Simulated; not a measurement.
Parameter sweep on SiMo₃ (P1, 4 atoms in the cell)

```xyz
4
Lattice="0.0000 3.3416 3.3416 3.3416 0.0000 3.3416 3.3416 3.3416 0.0000" Properties=species:S:1:pos:R:3 pbc="T T T"
Si     0.0013     0.0289     0.0105
Mo     3.2860     3.3483     3.3611
Mo     1.6907     1.7038     1.6446
Mo     5.0467     4.9438     5.0085
```

Base run A: PBE, self-consistent single point.

Its settings: basis.ecutwfc = 420 eV; kpoints.mp_grid.grid = 5 5 5; hamiltonian.xc = pbe; hamiltonian.pseudopotentials = {kind: paw} (the program's default PAW files); scf.occupations.method = fermi_dirac; scf.occupations.width = 0.1 eV.

The starting cell was generated: these elements placed on a structure prototype, without a prior relaxation; it need not be a known phase or ordering of this composition. Its atoms were displaced at random. Spin polarisation is off. In the base run, with a pressure of about -32 GPa the cell is away from its equilibrium volume at this level. The program's pressure includes its estimate of the finite-basis (Pulay) stress.

Total energies depend on the potentials, the functional and any Hubbard or dispersion term, so they are compared only between runs that share all of them.

Run A gave: pressure (GPa) -32.36; largest force (eV/Å) 0.303; rough core time (s) 10.

Runs:
- B: magnetization.noncollinear: default → true; magnetization.spin_orbit: default → true [PBE with spin-orbit coupling]
- C: hamiltonian.pseudopotentials: {kind: paw} (the program's default PAW files) → {kind: paw_fr}; magnetization.noncollinear: default → true; magnetization.spin_orbit: default → false
- D: hamiltonian.xc: pbe → lda; magnetization.noncollinear: default → true; magnetization.spin_orbit: default → true [LDA (PW92) with spin-orbit coupling]

### Question
What does run D change against A?

### Answer
The pressure goes from -32.36 to -39.63 GPa and the largest force goes from 0.303 to 0.217 eV/Å.

```csv
run,pressure (GPa),largest force (eV/Å),rough core time (s)
A,-32.36,0.303,10
B,-32.30,0.301,50
C,-32.36,0.303,50
D,-39.63,0.217,70
```

Keys are those of the program.
